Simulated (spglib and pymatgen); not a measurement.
**CsVTeO$_{6}$ structure problem**

```
CELL_PARAMETERS angstrom
     -3.55918     3.63692     5.09133
      3.55918    -3.63692     5.09133
      3.55918     3.63692    -5.09133
ATOMIC_POSITIONS crystal
  Cs 0.87042 0.62042 0.25000
  Cs 0.12958 0.37958 0.75000
  V  0.50000 0.00000 0.00000
  V  0.50000 0.50000 0.50000
  Te 0.50000 0.00000 0.50000
  Te 0.00000 0.00000 0.00000
  O  0.82783 0.07783 0.75000
  O  0.17217 0.92217 0.25000
  O  0.44942 0.69942 0.75000
  O  0.55058 0.30058 0.25000
  O  0.81498 0.67990 0.74190
  O  0.18502 0.32010 0.25810
  O  0.43800 0.07308 0.75810
  O  0.56200 0.92692 0.24190
  O  0.18502 0.92692 0.86492
  O  0.81498 0.07308 0.13508
  O  0.56200 0.32010 0.63508
  O  0.43800 0.67990 0.36492
```

Task: Compute the reciprocal basis b1, b2, b3 (a_i·b_j = 2π δ_ij).

Result: rows in 1/Å:
```
0.0000  0.8638  0.6170
0.8827  0.0000  0.6170
0.8827  0.8638  0.0000
```

Zone volume 0.9409 Å⁻³.

Task: Reduce the Γ-centred 6×6×6 Monkhorst–Pack mesh by symmetry and time reversal: how many points are left?

Result: 46 of 216.

Structure: Materials Project mp-1225864, relaxed with DFT. (spglib and pymatgen; tolerance 0.01 Å.)
